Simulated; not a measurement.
# LaCuB in the AlB2 type: Migdal–Eliashberg transition temperature, part 2 of 3

Wanted: λ, ω_log and Tc of LaCuB in the AlB2 type. The cell shown first is a relaxed one, from steps not shown here.

DFT PBE, scalar-relativistic, plane waves, PAW.

So far, coupling constant λ: step 2 (electron–phonon run: q 3×3×2, k 6×6×6, scattering 12×12×8) 0.621.

The structure was built from a prototype and need not be the compound's stable phase.

**3. Coupling and resistivity: scattering mesh 18×18×12**

The next rung changes the scattering mesh, which samples the Fermi surface.

Input file input.yaml:

```yaml
crystal:
  lattice:
    - [3.7893694061, 0.0, 0.0]
    - [-1.8946847031, 3.28169017, 0.0]
    - [0.0, 0.0, 4.2490314131]
  atoms:
    - { symbol: La, position: [0.0, 0.0, 0.0] }
    - { symbol: B, position: [0.3333333333, 0.6666666667, 0.5] }
    - { symbol: Cu, position: [0.6666666667, 0.3333333333, 0.5] }
kpoints:
  mp_grid: { grid: [6, 6, 6] }
hamiltonian:
  xc: pbe
scf:
  occupations: { method: methfessel_paxton, width: 0.2 }
output:
  eigenvalues: true
phonons:
  method: dfpt
  qmesh: [3, 3, 2]
  temperatures: { t_max: 1000, t_step: 50 }
  qpath:
    path:
      - [[0.0, 0.0, 0.0], [0.5, 0.0, 0.0], [0.33333333, 0.33333333, 0.0], [0.0, 0.0, 0.0], [0.0, 0.0, 0.5], [0.5, 0.0, 0.5], [0.33333333, 0.33333333, 0.5], [0.0, 0.0, 0.5]]
      - [[0.5, 0.0, 0.5], [0.5, 0.0, 0.0]]
      - [[0.33333333, 0.33333333, 0.5], [0.33333333, 0.33333333, 0.0]]
    npoints: 10
  electrical_resistivity:
    mesh: [18, 18, 12]
    temperatures: [20.0, 50.0, 77.0, 100.0, 150.0, 200.0, 300.0, 400.0, 600.0, 800.0]
  superconductivity: { mesh: [18, 18, 12] }
```

Command:

```
dft run input.yaml --threads 4 --pin off --max-ram 10240MiB --backend cpu --events-out ev --progress --plain --runs-dir out
```

Numbers of over 12 decimals in the logs are rounded to 6 here.

Output:

```text
[...]
Crystal: 3 atoms, lattice volume = 52.839 Å³
Basis set: ecut = 420 eV, 1011 PW (Γ), exchange–correlation on 54×54×60 points (8 copies of the dense FFT grid, shifted against one another)
Bands: 21, of which v1, the nominal top of the filled ones, is band 17 counted from 1 (16 counted from 0)
Symmetry: 12 space group operations
k-points: 28 of 216 (time reversal used)
[...]
SCF iter   1: F=—  HF=-13031.187367 eV  |F-HF|=—  |Δ(HF+E_count)|=         —  Δρ=4.52e-3  dr2=1.31e-2  ethr=1.77e-3  ⟨swp⟩=4.1  Hψ=2289  notcnv=0
[...]
SCF iter  11: F=-13031.185324 eV  HF=-13031.185324 eV  |F-HF|=5.46e-12  |Δ(HF+E_count)|=  5.46e-12  S|Δr|=    0.00e0  Δρ=8.56e-8  dr2=3.68e-12  ethr=1.00e-12  ⟨swp⟩=6.9  Hψ=2700  notcnv=0
SCF 1 converged in 11 iterations: F = -13031.185324 eV  dr2 = 3.68e-12
[...]
NSCF: frozen V_eff on 28 k-points
[...]
SCF iter   1: F=—  HF=-13031.187367 eV  |F-HF|=—  |Δ(HF+E_count)|=         —  Δρ=4.52e-3  dr2=1.31e-2  ethr=1.77e-3  ⟨swp⟩=4.1  Hψ=2289  notcnv=0
[...]
SCF iter  11: F=-13031.185324 eV  HF=-13031.185324 eV  |F-HF|=5.46e-12  |Δ(HF+E_count)|=  5.46e-12  S|Δr|=    0.00e0  Δρ=8.58e-8  dr2=3.71e-12  ethr=1.00e-12  ⟨swp⟩=3.3  Hψ=1229  notcnv=0
SCF 2 converged in 11 iterations: F = -13031.185324 eV  dr2 = 3.71e-12
[...]
SCF converged after 11 iterations
[...]
Free energy (F): -13031.185324 eV
[...]
Internal energy: -13031.188429 eV  (E = F + TS)
E sigma→0 (E₀):  -13031.186100 eV
Entropy (-TS):   0.003105 eV (1.035 meV/atom)
Fermi energy:    12.614528 eV
[...]
--- Band table (eV; the first three rows and the last of 28) ---
  k-point 0: bands = [... 13 lower, 9.3155, 12.7446, 12.8323, 13.1984, 13.1984, 14.3919, 15.2405, 15.2405]
  k-point 1: bands = [... 13 lower, 9.3153, 11.6778, 13.3667, 13.3667, 13.6391, 14.3778, 15.2170, 15.2170]
  k-point 2: bands = [... 13 lower, 9.2970, 10.4089, 13.8068, 13.8068, 14.2592, 14.5611, 15.1069, 15.1069]
  k-point 27: bands = [... 13 lower, 9.3576, 9.9148, 11.8713, 12.3855, 13.2561, 14.8888, 15.2564, 15.2755]
[...]
ASR residual: 4.586e-5 → 0.000e0 eV/Å²; symmetrization residual: 2.321e-7 eV/Å²
  ASR residual per site (eV/Å²): 7.55e-6 8.54e-6 4.59e-5
  Γ frequencies (cm⁻¹): 0.00 0.00 0.00 125.79 125.79 131.52 186.90 340.91 340.91
--- Phonons (arbitrary-q DFPT): 6 irreducible q on the 3×3×2 mesh ---
[...]
interpolated dispersion: 93 rows × 9 modes
[...]
--- Electrical resistivity: potentials and phonons of a 3×3×2 supercell ---
[...]
at the Fermi level of each mesh (of a tensor a third of its trace):
[...]
18×18×12                     0.9125              4.2142    0.6474    0.6620          16.506
          9×9×6                     0.9773              4.0712    0.6715    0.6872          15.976
  resistivity on the deck's mesh, µΩ·cm:
[...]
20.00     2.5831e-1              no     1.0609e-1     1.0609e-1     5.6274e-1       3.8548e-1         3.0013e-1
     50.00      3.5856e0              no      1.6966e0      1.6966e0      7.3636e0        4.0564e0          3.6550e0
     77.00      8.4186e0              no      4.1259e0      4.1259e0      1.7004e1        9.1127e0          8.4446e0
    100.00      1.3282e1              no      6.6217e0      6.6217e0      2.6602e1        1.4156e1          1.3253e1
    150.00      2.4964e1              no      1.2748e1      1.2748e1      4.9395e1        2.6201e1          2.4807e1
    200.00      3.6915e1              no      1.9148e1      1.9148e1      7.2449e1        3.8628e1          3.6638e1
    300.00      5.9945e1              no      3.1762e1      3.1762e1      1.1631e2        6.3119e1          5.9456e1
    400.00      8.1774e1              no      4.4132e1      4.4132e1      1.5706e2        8.6696e1          8.1095e1
    600.00      1.2266e2              no      6.8908e1      6.8908e1      2.3017e2        1.3077e2          1.2165e2
    800.00      1.6066e2              no      9.4265e1      9.4265e1      2.9346e2        1.7140e2          1.5940e2
[...]
vibrations of 18 cells: unjudged by the run; compare a larger repeat
[...]
--- Superconductivity: potentials and phonons of a 3×3×2 supercell ---
           mesh         λ    ħω_log (meV)  μ* declared at (meV)
       18×18×12    0.6474          16.506               24.459
          9×9×6    0.6715          15.976               23.908
  λ by the species' shares of the modes' patterns: La 0.2567, B 0.2481, Cu 0.1426
[...]
0.08      6.503         6.774         6.007         6.033         6.125         6.191          6.187
      0.10      5.449         5.653         4.851         4.865         4.966         5.026          5.015
      0.12      4.472         4.625         3.840         3.857         3.951         4.015          3.996
      0.13      4.016         4.146         3.389         3.410         3.496         3.565          3.541
      0.14      3.582         3.693         2.972         2.999         3.077         3.151          3.123
      0.16      2.785         2.865         2.241         2.283         2.339         2.425          2.390
      0.20      1.501         1.538         1.160         1.226         1.239         1.341          1.298
[...]
vibrations of 18 cells: unjudged by the run; compare a larger repeat
[...]
```

Wall time 4.8 min (4 threads of Intel Xeon 6975P-C (Granite Rapids), shared host); peak memory 5.4 GiB; 18 min of CPU time.

This step gave:

- resistivity at 300 K: 59.95 μΩ cm, mean of the axes
- coupling constant λ: 0.6474
- density of states at the Fermi level: 0.9125 states/eV a spin and cell
- log mean phonon energy ħω_log: 16.51 meV
- transport coupling constant λ_tr: 0.6765, 0.6765, 0.6328 (xx, yy, zz)
- Drude plasma energy: 4.866, 4.866, 2.435 eV (xx, yy, zz)
- resistivity times mean free path: 10.88, 10.88, 30.36 × 10⁻¹⁶ Ω m² (xx, yy, zz)
- second-moment phonon energy ħω₂: 24.46 meV

Transition temperatures:

```
  μ*  McMillan Tc (K)  Allen–Dynes Tc (K)  isotropic Fermi-surface Tc (K)  isotropic full bandwidth Tc (K)  anisotropic Fermi-surface Tc (K)  anisotropic full bandwidth Tc (K)  anisotropic narrow window Tc (K)
0.08              6.5                6.77                            6.01                             6.03                              6.13                               6.19                              6.19
 0.1             5.45                5.65                            4.85                             4.87                              4.97                               5.03                              5.01
0.12             4.47                4.62                            3.84                             3.86                              3.95                               4.02                                 4
0.13             4.02                4.15                            3.39                             3.41                               3.5                               3.57                              3.54
0.14             3.58                3.69                            2.97                                3                              3.08                               3.15                              3.12
0.16             2.79                2.86                            2.24                             2.28                              2.34                               2.42                              2.39
 0.2              1.5                1.54                            1.16                             1.23                              1.24                               1.34                               1.3
```

Between step 2 and this run (scattering mesh 18×18×12) the value for the coupling constant λ moves from 0.621 to 0.647 (+4 %).

(Part 2 of 3 ends here.)

[Logs are printed without paths, hosts, clocks, repeated set-up lines and the standing remarks that a program may print on its own settings, such as how far it seeks lower states.]

[Hosts, paths, dates, database ids (printed as entryN), source tags and the programs' standing remarks are cut or masked in the printed files.]
